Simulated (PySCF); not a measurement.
B3LYP has the VWN-RPA correlation part, as in Gaussian. 

Z-matrix (Å, degrees):
```
S
C 1 1.6265
H 2 1.0953 1 112.78
H 1 1.3839 2 110.50 3 0.00
```
Charge 0, multiplicity 1.

Problem. Predict the HOMO, total energy, dipole moment, HOMO–LUMO gap and LUMO from B3LYP-D3(BJ)/def2-TZVP (PySCF).

Solution. 
```yaml
HOMO: -6.66 eV
total_energy: -437.4401 Ha
dipole_moment: 2.68 D
HOMO–LUMO gap: 4.11 eV
LUMO: -2.55 eV
```
